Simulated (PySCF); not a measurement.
C2HF4, charge +1, singlet, geometry from GFN2-xTB (a state made from the parent by changing its charge); X3LYP/STO-3G (PySCF).

The PySCF input:
```python
from pyscf import gto, scf, dft

mol = gto.M(
    atom='''
F     1.21847854   -1.25912768    0.18892919
C     0.71699438   -0.14123909   -0.08720669
F     1.52571455    0.72625040   -0.50054188
C    -0.77317531    0.06414834   -0.15981613
F    -1.45496355   -0.71136926    0.66033986
F    -1.13970605    1.32584409   -0.04713228
H    -1.00862588   -0.27183330   -1.23221713
''',
    basis='sto-3g',
    charge=1,
    verbose=4,
)

mf = dft.RKS(mol)
mf.xc = 'x3lyp'
mf.kernel()
```

**Question.** What does PySCF print? Leave out banner, timings and long lists.

**Answer.** 
```
PySCF version 2.14.0

[INPUT] verbose = 4
[INPUT] num. atoms = 7
[INPUT] num. electrons = 48
[INPUT] charge = 1
[INPUT] spin (= nelec alpha-beta = 2S) = 0
[INPUT] symmetry False subgroup None
[INPUT] Mole.unit = angstrom
[INPUT] Symbol           X                Y                Z      unit          X                Y                Z       unit  Magmom
[INPUT]  1 F      1.218478540000  -1.259127680000   0.188929190000 AA    2.302590729260  -2.379406471059   0.357024426036 Bohr   0.0
[INPUT]  2 C      0.716994380000  -0.141239090000  -0.087206690000 AA    1.354923011052  -0.266903198183  -0.164796760330 Bohr   0.0
[INPUT]  3 F      1.525714550000   0.726250400000  -0.500541880000 AA    2.883182643764   1.372414353856  -0.945887067075 Bohr   0.0
[INPUT]  4 C     -0.773175310000   0.064148340000  -0.159816130000 AA   -1.461089582176   0.121222793945  -0.302008715988 Bohr   0.0
[INPUT]  5 F     -1.454963550000  -0.711369260000   0.660339860000 AA   -2.749482630725  -1.344293074835   1.247861484534 Bohr   0.0
[INPUT]  6 F     -1.139706050000   1.325844090000  -0.047132280000 AA   -2.153732297010   2.505482213973  -0.089067100826 Bohr   0.0
[INPUT]  7 H     -1.008625880000  -0.271833300000  -1.232217130000 AA   -1.906026675348  -0.513690488537  -2.328552901698 Bohr   0.0

nuclear repulsion = 256.989472631003
number of shells = 19
number of NR pGTOs = 93
number of NR cGTOs = 31
basis = sto-3g
ecp = {}

******** <class 'pyscf.dft.rks.RKS'> ********
method = RKS
initial guess = minao
damping factor = 0
level_shift factor = 0
DIIS = <class 'pyscf.scf.diis.CDIIS'>
diis_start_cycle = 1
diis_space = 8
diis_damp = 0
SCF conv_tol = 1e-09
SCF conv_tol_grad = None
SCF max_cycles = 50
direct_scf = True
direct_scf_tol = 1e-13
XC library pyscf.dft.libxc version 7.1.2
    S. Lehtola, C. Steigemann, M. J. T. Oliveira, and M. A. L. Marques,  SoftwareX 7, 1–5 (2018)
XC functionals = x3lyp
    X. Xu and W. A. Goddard,  Proc. Natl. Acad. Sci. U. S. A. 101, 2673 (2004)
radial grids:
    Treutler-Ahlrichs [JCP 102, 346 (1995); DOI:10.1063/1.469408] (M4) radial grids

becke partition: Becke, JCP 88, 2547 (1988); DOI:10.1063/1.454033
pruning grids: <function nwchem_prune>
grids dens level: 3
symmetrized grids: False
atomic radii adjust function: <function treutler_atomic_radii_adjust>
small_rho_cutoff = 0
Set gradient conv threshold to 3.16228e-05
Initial guess from minao.
tot grids = 95096
init E= -470.347987430543
  HOMO = -0.347213447203984  LUMO = -0.0761304647279716  gap/eV = 7.37654
cycle= 1 E= -468.624517639773  delta_E= 1.72  |g|= 0.96  |ddm|= 3.59
  HOMO = -0.39868406727684  LUMO = -0.391388539983689  gap/eV = 0.19852
cycle= 2 E= -466.402699101328  delta_E= 2.22  |g|= 2.37  |ddm|= 4.53
  HOMO = -0.48801287823261  LUMO = -0.254389909930066  gap/eV = 6.35720
cycle= 3 E= -468.822578320803  delta_E= -2.42  |g|= 0.549  |ddm|= 4.04
  HOMO = -0.482008472552668  LUMO = -0.312646260719699  gap/eV = 4.60858
cycle= 4 E= -468.932228272633  delta_E= -0.11  |g|= 0.113  |ddm|= 0.806
  HOMO = -0.465431355184091  LUMO = -0.331156865397348  gap/eV = 3.65379
cycle= 5 E= -468.937821404741  delta_E= -0.00559  |g|= 0.0516  |ddm|= 0.305
  HOMO = -0.467198103665801  LUMO = -0.324267207796298  gap/eV = 3.88935
cycle= 6 E= -468.938593040514  delta_E= -0.000772  |g|= 0.00435  |ddm|= 0.0662
  HOMO = -0.467176503297583  LUMO = -0.324801584594984  gap/eV = 3.87422
cycle= 7 E= -468.93860399051  delta_E= -1.09e-05  |g|= 0.0011  |ddm|= 0.0158
  HOMO = -0.4673757992063  LUMO = -0.324556404073593  gap/eV = 3.88631
cycle= 8 E= -468.938604533878  delta_E= -5.43e-07  |g|= 0.000169  |ddm|= 0.00249
  HOMO = -0.467398145738831  LUMO = -0.324549415524118  gap/eV = 3.88711
cycle= 9 E= -468.938604541949  delta_E= -8.07e-09  |g|= 0.000102  |ddm|= 0.000379
  HOMO = -0.467404314896699  LUMO = -0.32454262898201  gap/eV = 3.88746
cycle= 10 E= -468.938604545477  delta_E= -3.53e-09  |g|= 2.72e-05  |ddm|= 0.000149
  HOMO = -0.467408962650005  LUMO = -0.324535535281282  gap/eV = 3.88778
cycle= 11 E= -468.938604545849  delta_E= -3.71e-10  |g|= 1.88e-06  |ddm|= 7.16e-05
  HOMO = -0.467408257693913  LUMO = -0.324536379065685  gap/eV = 3.88774
Extra cycle  E= -468.938604545853  delta_E= -4.21e-12  |g|= 1.32e-06  |ddm|= 9.19e-06
converged SCF energy = -468.938604545853
```
